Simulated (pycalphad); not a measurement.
# Freezing of Cu-Mg alloys with rising Mg

Computed with pycalphad from the COST 507 light-alloy database (1999), at 1 atm. The data set is of 1999 and partly superseded. Amounts are mole fractions of atoms.

Scheil-Gulliver runs (no diffusion in the solid, steps of 4 K) beside full equilibrium.

```csv
alloy,liquidus (°C),"Scheil, half solid (°C)","Scheil, 80 % solid (°C)","Scheil, invariant end (°C)",liquid left at that end,equilibrium solidus (°C)
Cu-6.519Mg (wt.%),835,at the invariant end,at the invariant end,725,0.65,725
Cu-24.78Mg (wt.%),729,578,at the invariant end,552,0.47,552
Cu-82.61Mg (wt.%),583,502,at the invariant end,487,0.46,487
```
